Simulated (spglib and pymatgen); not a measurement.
## Cs$_{2}$NaAlF$_{6}$ structure problem

A powder of Cs2NaAlF6 is trigonal.

Simulated powder pattern, Co Kα, λ = 1.79026 Å (kinematic, ideal powder, no thermal factors, no anomalous dispersion; the 18 strongest lines at most, above 1 %, up to 2θ = 90°):

| 2θ (°) | I/Imax (%) |
|---|---|
| 25.53 | 50 |
| 30.60 | 74 |
| 33.14 | 100 |
| 33.41 | 30 |
| 39.09 | 15 |
| 41.40 | 18 |
| 42.29 | 40 |
| 45.73 | 56 |
| 47.78 | 14 |
| 54.03 | 14 |
| 57.63 | 19 |
| 59.21 | 17 |
| 59.38 | 14 |
| 63.46 | 15 |
| 69.56 | 21 |
| 75.43 | 11 |
| 77.88 | 14 |
| 84.30 | 10.0 |

Task: What lattice and cell parameters give these lines?

Result: Centring R, a = b = 6.2769 Å, c = 30.3891 Å, α = β = 90.00°, γ = 120.00°. Lines: 25.53° (0 1 -1 5), 30.60° (1 0 -1 7), 33.14° (1 1 -2 0), 33.41° (0 1 -1 8), 39.09° (2 0 -2 2), 41.40° (0 0 0 12), 42.29° (2 0 -2 5), 45.73° (0 2 -2 7), 47.78° (2 0 -2 8), 54.03° (1 1 -2 12), 57.63° (2 1 -3 7), 59.21° (3 0 -3 0), 59.38° (1 2 -3 8), 63.46° (1 1 -2 15)+(2 1 -3 10), 69.56° (2 2 -4 0), 75.43° (3 1 -4 5)+(0 1 -1 20), 77.88° (1 3 -4 7), 84.30° (2 2 -4 12). The structure behind the pattern has space group R-3m, hexagonal axes (No. 166); the lines alone need not fix it.

The structure is the DFT-relaxed one (GGA, GGA+U or r2SCAN) of Materials Project entry mp-6528. (spglib and pymatgen; tolerance 0.01 Å.)
